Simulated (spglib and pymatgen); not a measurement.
**ErGa₃: a form to analyse**

Space group P6₃/mmc (No. 194); a = 6.1950 Å, b = 6.1950 Å, c = 4.4771 Å, α = 90.00°, β = 90.00°, γ = 120.00°

| atom | site | symmetry | x | y | z |
|---|---|---|---|---|---|
| Er | 2d | -6m2 | 0.6667 | 0.3333 | 0.2500 |
| Ga | 6h | mm2 | 0.1469 | 0.2938 | 0.2500 |

Problem. List the strongest reflections for Mo Kα radiation (λ = 0.71073 Å).

Solution. Simulated powder pattern, Mo Kα, λ = 0.71073 Å (kinematic, ideal powder, no thermal factors, no anomalous dispersion; the 30 strongest lines at most, above 1 %, up to 2θ = 45°):

| 2θ (°) | d (Å) | I/Imax (%) | hkl |
|---|---|---|---|
| 11.87 | 3.437 | 25 | (1 0 -1 1) |
| 13.18 | 3.097 | 11 | (1 1 -2 0) |
| 15.23 | 2.683 | 24 | (2 0 -2 0) |
| 17.77 | 2.301 | 100 | (2 0 -2 1) |
| 18.27 | 2.239 | 22 | (0002) |
| 20.19 | 2.028 | 8.1 | (2 1 -3 0) |
| 22.18 | 1.847 | 3.1 | (2 1 -3 1) |
| 22.59 | 1.814 | 5.6 | (1 1 -2 2) |
| 23.87 | 1.719 | 15 | (2 0 -2 2) |
| 24.71 | 1.661 | 3.9 | (3 0 -3 1) |
| 26.53 | 1.549 | 19 | (2 2 -4 0) |
| 27.36 | 1.503 | 6.8 | (2 1 -3 2) |
| 28.62 | 1.438 | 2.5 | (1 0 -1 3) |
| 29.15 | 1.412 | 8.1 | (3 1 -4 1) |
| 30.73 | 1.341 | 3.0 | (4 0 -4 0) |
| 31.63 | 1.304 | 18 | (2 0 -2 3) |
| 32.11 | 1.285 | 14 | (4 0 -4 1) |
| 32.40 | 1.274 | 20 | (2 2 -4 2) |
| 34.85 | 1.187 | 5.3 | (3 2 -5 1) |
| 35.34 | 1.171 | 2.0 | (4 1 -5 0) |
| 35.98 | 1.151 | 3.5 | (4 0 -4 2) |
| 37.02 | 1.119 | 2.6 | (0004) |
| 39.42 | 1.054 | 3.1 | (3 1 -4 3) |
| 40.06 | 1.037 | 2.7 | (4 1 -5 2) |
| 40.24 | 1.033 | 2.6 | (2 0 -2 4) |
| 41.74 | 0.998 | 5.6 | (4 0 -4 3) |
| 42.12 | 0.989 | 9.4 | (4 2 -6 1) |
| 43.96 | 0.950 | 2.4 | (3 2 -5 3) |
| 44.33 | 0.942 | 1.9 | (5 1 -6 1) |
| 44.55 | 0.938 | 1.8 | (3 3 -6 2) |

Structure: Materials Project mp-1184195, relaxed with DFT. (spglib and pymatgen; tolerance 0.01 Å.)
